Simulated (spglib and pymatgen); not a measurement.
```cif
data_O12W4
_chemical_formula_sum 'W4 O12'
_space_group_name_H-M_alt 'P4/ncc :1'
_space_group_IT_number 130
_space_group_name_Hall 'P 4ab 2n -1ab'
_cell_length_a 5.23658
_cell_length_b 5.23658
_cell_length_c 7.89916
_cell_angle_alpha 90.000
_cell_angle_beta 90.000
_cell_angle_gamma 90.000
loop_
_space_group_symop_operation_xyz
  'x, y, z'
  '-y+1/2, x+1/2, z'
  '-x, -y, z'
  'y+1/2, -x+1/2, z'
  'x+1/2, -y+1/2, -z+1/2'
  '-y, -x, -z+1/2'
  '-x+1/2, y+1/2, -z+1/2'
  'y, x, -z+1/2'
  '-x+1/2, -y+1/2, -z'
  'y, -x, -z'
  'x+1/2, y+1/2, -z'
  '-y, x, -z'
  '-x, y, z+1/2'
  'y+1/2, x+1/2, z+1/2'
  'x, -y, z+1/2'
  '-y+1/2, -x+1/2, z+1/2'
loop_
_atom_site_label
_atom_site_type_symbol
_atom_site_symmetry_multiplicity
_atom_site_Wyckoff_symbol
_atom_site_fract_x
_atom_site_fract_y
_atom_site_fract_z
_atom_site_occupancy
W1 W 4 c 0.00000 0.50000 0.21666 1
O1 O 8 f 0.20295 0.20295 0.25000 1
O2 O 4 c 0.50000 0.00000 0.00581 1
```

List the strongest reflections for Cu Kα radiation (λ = 1.54184 Å).

Simulated powder pattern, Cu Kα, λ = 1.54184 Å (kinematic, ideal powder, no thermal factors, no anomalous dispersion; the 30 strongest lines at most, above 1 %, up to 2θ = 90°):

| 2θ (°) | d (Å) | I/Imax (%) | hkl |
|---|---|---|---|
| 22.51 | 3.950 | 51 | (002) |
| 24.03 | 3.703 | 100 | (110) |
| 28.30 | 3.153 | 18 | (102) |
| 33.16 | 2.701 | 50 | (112) |
| 34.25 | 2.618 | 31 | (200) |
| 41.37 | 2.182 | 20 | (202) |
| 45.00 | 2.014 | 11 | (212) |
| 45.96 | 1.975 | 6.6 | (004) |
| 49.21 | 1.851 | 18 | (220) |
| 49.32 | 1.848 | 15 | (104) |
| 52.52 | 1.742 | 12 | (114) |
| 54.76 | 1.676 | 17 | (222) |
| 55.49 | 1.656 | 23 | (310) |
| 58.55 | 1.577 | 6.1 | (204) |
| 60.64 | 1.527 | 22 | (312) |
| 61.41 | 1.510 | 16 | (214) |
| 68.88 | 1.363 | 3.2 | (322) |
| 69.61 | 1.351 | 6.4 | (224) |
| 72.15 | 1.309 | 5.3 | (400) |
| 72.24 | 1.308 | 4.9 | (304) |
| 74.28 | 1.277 | 7.0 | (106) |
| 74.83 | 1.269 | 9.0 | (314) |
| 76.69 | 1.243 | 5.9 | (402) |
| 77.30 | 1.234 | 3.5 | (330) |
| 81.75 | 1.178 | 3.9 | (332) |
| 82.35 | 1.171 | 6.4 | (420) |
| 82.43 | 1.170 | 7.0 | (324) |
| 84.41 | 1.148 | 10 | (216) |
| 86.74 | 1.123 | 7.5 | (422) |
| 89.90 | 1.091 | 3.1 | (404) |

The structure is the DFT-relaxed one (GGA, GGA+U or r2SCAN) of Materials Project entry mp-18773. Analysis: spglib and pymatgen, 0.01 Å.
